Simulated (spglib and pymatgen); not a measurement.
HoSb in Fm-3m

Space group Fm-3m (No. 225); a = b = c = 6.162 Å, α = β = γ = 90.00°

| atom | site | symmetry | x | y | z |
|---|---|---|---|---|---|
| Ho | 4a | m-3m | 0.0000 | 0.0000 | 0.0000 |
| Sb | 4b | m-3m | 0.5000 | 0.5000 | 0.5000 |

Task: Do the factor-group analysis of the Γ-point phonons.

Result: Point group m-3m, 2 atoms in the primitive cell, 6 modes. Γ = 2T1u. Acoustic: T1u. IR active: T1u. Raman active: none. Silent: none. (Labels as in phonopy's character tables, standard setting.)

Structure: Materials Project mp-2050, relaxed with DFT. Worked out with spglib and pymatgen to 0.01 Å.
